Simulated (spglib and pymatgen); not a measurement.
A powder of Y(CoSi)2 is tetragonal.

Simulated powder pattern, Cu Kα, λ = 1.54184 Å (kinematic, ideal powder, no thermal factors, no anomalous dispersion; the 18 strongest lines at most, above 1 %, up to 2θ = 90°):

```
2θ (°)  I/Imax (%)
------  ----------
18.27          5.6
24.86           16
36.24           45
37.03           15
37.86          100
47.17           43
50.34          7.4
52.78           13
54.04          4.2
60.89           19
61.43           13
67.28           19
68.91           13
73.46          9.6
78.85          4.4
80.43          4.4
80.90          5.3
81.41           19
```

Q: Assign Miller indices and find the cell.

A: Centring I, a = 3.854 Å, b = 3.854 Å, c = 9.711 Å, α = 90.00°, β = 90.00°, γ = 90.00°. Lines: 18.27° (002), 24.86° (101), 36.24° (103), 37.03° (004), 37.86° (112), 47.17° (200), 50.34° (114), 52.78° (105), 54.04° (211), 60.89° (213), 61.43° (204), 67.28° (116), 68.91° (220), 73.46° (215), 78.85° (008), 80.43° (303), 80.90° (224), 81.41° (312). The structure behind the pattern has space group I4/mmm (No. 139); the lines alone need not fix it.

The structure is the DFT-relaxed one (GGA, GGA+U or r2SCAN) of Materials Project entry mp-5129. By spglib and pymatgen, symprec 0.01 Å.
